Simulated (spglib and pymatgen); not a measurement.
Space group P2₁/c (No. 14); a = 6.825 Å, b = 8.227 Å, c = 8.735 Å, α = γ = 90.00°, β = 113.84°

```json
[
 {"atom": "La", "site": "4e", "symmetry": "1", "x": "0.3789", "y": "0.3075", "z": "0.2687"},
 {"atom": "S", "site": "4e", "symmetry": "1", "x": "0.7757", "y": "0.4182", "z": "0.0660"},
 {"atom": "Cl", "site": "4e", "symmetry": "1", "x": "0.2739", "y": "0.0360", "z": "0.0311"},
 {"atom": "O", "site": "4e", "symmetry": "1", "x": "0.0077", "y": "0.8491", "z": "0.3705"},
 {"atom": "O", "site": "4e", "symmetry": "1", "x": "0.3238", "y": "0.5880", "z": "0.1242"},
 {"atom": "O", "site": "4e", "symmetry": "1", "x": "0.2183", "y": "0.0913", "z": "0.3851"},
 {"atom": "O", "site": "4e", "symmetry": "1", "x": "0.6333", "y": "0.3186", "z": "0.1201"}
]
```

Problem. How many optical modes are there at Γ, of which symmetry, and which show in IR and Raman spectra?

Solution. Point group 2/m, 28 atoms in the primitive cell, 84 modes. Γ = 21Ag + 21Bg + 21Au + 21Bu. Acoustic: Au + 2Bu. IR active: 20Au + 19Bu. Raman active: 21Ag + 21Bg. Silent: none. (Labels as in phonopy's character tables, standard setting.)

The structure is the DFT-relaxed one (GGA, GGA+U or r2SCAN) of Materials Project entry mp-559820. Analysis: spglib and pymatgen, 0.01 Å.
